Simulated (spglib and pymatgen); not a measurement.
# TmRe2 in P6₃/mmc

Space group P6₃/mmc (No. 194); a = 5.4047 Å, b = 5.4047 Å, c = 8.7613 Å, α = 90.00°, β = 90.00°, γ = 120.00°

```tsv
atom	site	symmetry	x	y	z
Tm	4f	3m.	0.3333	0.6667	0.0630
Re	2a	-3m.	0.0000	0.0000	0.0000
Re	6h	mm2	0.3437	0.1719	0.2500
```

Task: Do the factor-group analysis of the Γ-point phonons.

Result: Point group 6/mmm, 12 atoms in the primitive cell, 36 modes. Γ = 2A1g + A2g + 2B1g + 2E1g + 3E2g + 3A2u + B1u + 3B2u + 4E1u + 3E2u. Acoustic: A2u + E1u. IR active: 2A2u + 3E1u. Raman active: 2A1g + 2E1g + 3E2g. Silent: A2g + 2B1g + B1u + 3B2u + 3E2u. (Labels as in phonopy's character tables, standard setting.)

Structure: Materials Project mp-1101985, relaxed with DFT. By spglib and pymatgen, symprec 0.01 Å.
